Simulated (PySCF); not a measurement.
Gas-phase reaction: 2 In(CH3)3 + 2 C3H7 (i-propyl) ⇌ 2 InH + 3 C4H10 (n-butane)

Method: PySCF energies plus ideal-gas RRHO corrections (1 bar). S°(298 K) at PBE0/def2-TZVP differs from the NASA 1993 table for C4H10 (n-butane) (-9 J/mol/K); whether the harmonic model or the table's entry is off was not settled. † marks an energy on the PBE0/def2-TZVP geometry and frequencies; other levels use their own. MP2 freezes the core. Open shells (unrestricted): C3H7 (i-propyl) (multiplicity 2); the rest are closed-shell singlets. In: scalar-relativistic def2 core potential, no spin-orbit coupling. Methyl groups turn as free rotors in In(CH3)3. InH: computed as isolated molecules; such fragments, hydroxides, amides, oligomers or adducts are transient or little studied in the gas. MP2 isn't extrapolated to the basis-set limit; its ΔH°(298 K) is -349.0 kJ in def2-SVP and -281.4 kJ in def2-TZVPP. The harmonic model lacks anharmonicity and excited electronic states, which grow with temperature; levels with a mode under 35 cm⁻¹ are left out. Internal rotation in C3H7 (i-propyl), C4H10 (n-butane) is treated as a harmonic vibration of one conformer, which makes the entropy rough. Soft modes under 120 cm⁻¹ make the harmonic entropy rough for In(CH3)3.

ΔH° and ΔS° at 298 K: HF/def2-TZVP† -273 kJ, -13 J/K; MP2/def2-TZVPP† -281 kJ, -13 J/K; PBE/def2-SVP -350 kJ, -18 J/K; PBE0/def2-TZVP -288 kJ, -13 J/K; ωB97M-V/def2-TZVP† -294 kJ, -13 J/K.

Q: With the heat capacities included, give log10 K (1 bar) at 800, 1200, 1400, 1600, 2000 K from HF/def2-TZVP†, MP2/def2-TZVPP†, PBE/def2-SVP, PBE0/def2-TZVP, ωB97M-V/def2-TZVP†.

A: 
```csv
T (K),HF/def2-TZVP†,MP2/def2-TZVPP†,PBE/def2-SVP,PBE0/def2-TZVP,ωB97M-V/def2-TZVP†
800,16.5,17.0,21.2,17.4,17.9
1200,10.3,10.6,13.3,10.9,11.2
1400,8.5,8.8,11.1,9.0,9.3
1600,7.2,7.5,9.4,7.7,7.9
2000,5.4,5.6,7.1,5.8,5.9
```
